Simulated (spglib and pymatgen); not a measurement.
Space group I4/mmm (No. 139); a = b = 4.105 Å, c = 8.005 Å, α = β = γ = 90.00°

| atom | site | symmetry | x | y | z |
|---|---|---|---|---|---|
| Pd | 2a | 4/mmm | 0.0000 | 0.0000 | 0.0000 |
| Au | 4d | -4m2 | 0.0000 | 0.5000 | 0.2500 |
| Au | 2b | 4/mmm | 0.0000 | 0.0000 | 0.5000 |

**Question.** Generate every atomic position in the conventional cell.

**Answer.** 8 atoms, in fractional coordinates:

```
atom       x       y       z
----  ------  ------  ------
Pd    0.0000  0.0000  0.0000
Pd    0.5000  0.5000  0.5000
Au    0.0000  0.5000  0.2500
Au    0.0000  0.5000  0.7500
Au    0.5000  0.0000  0.2500
Au    0.5000  0.0000  0.7500
Au    0.0000  0.0000  0.5000
Au    0.5000  0.5000  0.0000
```

The structure is the DFT-relaxed one (GGA, GGA+U or r2SCAN) of Materials Project entry mp-973839. (spglib and pymatgen; tolerance 0.01 Å.)
